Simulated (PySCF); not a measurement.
Gas-phase reaction: InF + 2 Cl₂ ⇌ InCl₃ + ClF

Energies from PySCF, thermal terms from the rigid-rotor harmonic-oscillator model, ideal gas at 1 bar. † marks an energy on the PBE0/def2-TZVP geometry and frequencies; other levels use their own. All species are closed-shell singlets. In: scalar-relativistic def2 core potential, no spin-orbit coupling.

PBE/def2-SVP gives ΔH°(298 K) = -214 kJ.

**Question.** What do ωB97X-V/def2-TZVP†, PBE0/def2-SVP†, PBE0/def2-TZVP give?

**Answer.** ωB97X-V/def2-TZVP†: -234 kJ; PBE0/def2-SVP†: -245 kJ; PBE0/def2-TZVP: -213 kJ. For scale, ΔH°(298 K) is -214 kJ at this level, -223 kJ at ωB97M-V/def2-TZVP†, and runs from -286 to -58 kJ over the 18 levels computed († marks an energy on the PBE0/def2-TZVP geometry).
